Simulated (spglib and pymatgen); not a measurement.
**La(NiSn)₂ in I4/mmm**

```cif
data_La2Ni4Sn4
_chemical_formula_sum 'La2 Ni4 Sn4'
_space_group_name_H-M_alt 'I4/mmm'
_space_group_IT_number 139
_space_group_name_Hall '-I 4 2'
_cell_length_a 4.45118
_cell_length_b 4.45118
_cell_length_c 10.36430
_cell_angle_alpha 90.000
_cell_angle_beta 90.000
_cell_angle_gamma 90.000
loop_
_atom_site_label
_atom_site_type_symbol
_atom_site_symmetry_multiplicity
_atom_site_Wyckoff_symbol
_atom_site_fract_x
_atom_site_fract_y
_atom_site_fract_z
_atom_site_occupancy
La1 La 2 a 0.00000 0.00000 0.00000 1
Ni1 Ni 4 d 0.00000 0.50000 0.25000 1
Sn1 Sn 4 e 0.00000 0.00000 0.35970 1
```

What layers does a cut along (001) meet, and what is the surface unit cell?

Surface mesh 4.451 Å × 4.451 Å, angle 90.0°, area 19.81 Å². The stacking repeats (up to a lateral shift) every 5.182 Å. Layers (atoms within 0.1 Å grouped), per mesh:

```tsv
layer	height (Å)	atoms	gap to next (Å)
1	0.00	Sn	1.14
2	1.14	Ni2	1.14
3	2.27	Sn	1.45
4	3.73	La	1.45
```

The structure is the DFT-relaxed one (GGA, GGA+U or r2SCAN) of Materials Project entry mp-21080. Worked out with spglib and pymatgen to 0.01 Å.
